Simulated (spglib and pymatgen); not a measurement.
## DyAl$_{3}$ in P6₃/mmc

Space group P6₃/mmc (No. 194); a = b = 6.243 Å, c = 4.587 Å, α = β = 90.00°, γ = 120.00°

```csv
atom,site,symmetry,x,y,z
Dy,2d,-6m2,0.6667,0.3333,0.2500
Al,6h,mm2,0.1461,0.2921,0.2500
```

The cell is strained by -3 % along [001]; perpendicular directions and fractional coordinates are kept.

**Question.** What space group results, and how do the sites split?

**Answer.** Hexagonal, point group 6/mmm (order 24, from 24), Pearson symbol hP8. Geometry alone; nothing is said of energy. Sites in one of the equivalent settings:

Space group P6₃/mmc (No. 194); a = b = 6.243 Å, c = 4.450 Å, α = β = 90.00°, γ = 120.00°

```
atom  site  symmetry       x       y       z
----  ----  --------  ------  ------  ------
Dy      2d      -6m2  0.6667  0.3333  0.2500
Al      6h       mm2  0.1461  0.2921  0.2500
```

Structure: Materials Project mp-864995, relaxed with DFT. Analysis: spglib and pymatgen, 0.01 Å.
